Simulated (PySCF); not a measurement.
Gas-phase reaction: 3 ZnF2 + 2 C → 3 Zn + C2F6

Energies from PySCF, thermal terms from the rigid-rotor harmonic-oscillator model, ideal gas at 1 bar. † marks an energy on the PBE0/def2-TZVP geometry and frequencies; other levels use their own. CCSD(T) freezes the core. 6-31G* has spherical d functions here. Open shells (unrestricted): C (multiplicity 3); the rest are closed-shell singlets. Spin-orbit splitting is ignored; it lowers the true energy and changes the entropy of C. B3LYP is the form with VWN-RPA correlation. Zn: all electrons, no relativistic terms. CCSD(T) isn't extrapolated to the basis-set limit.

| level | ΔH°(298 K), kJ |
|---|---|
| B3LYP/6-31G* | [?] |
| CCSD(T)/def2-SVP† | [?] |
| HF/6-31G* | -457 |
| HF/def2-TZVP† | [?] |
| M06-2X/def2-TZVP† | -948 |
| PBE/def2-SVP | -1144 |
| PBE/def2-TZVP† | [?] |
| r2SCAN/def2-TZVP† | -901 |

Q: What belongs in the gaps?

A: 
- B3LYP/6-31G*, ΔH°(298 K), kJ: -730
- CCSD(T)/def2-SVP†, ΔH°(298 K), kJ: -936
- HF/def2-TZVP†, ΔH°(298 K), kJ: -576
- PBE/def2-TZVP†, ΔH°(298 K), kJ: -1025
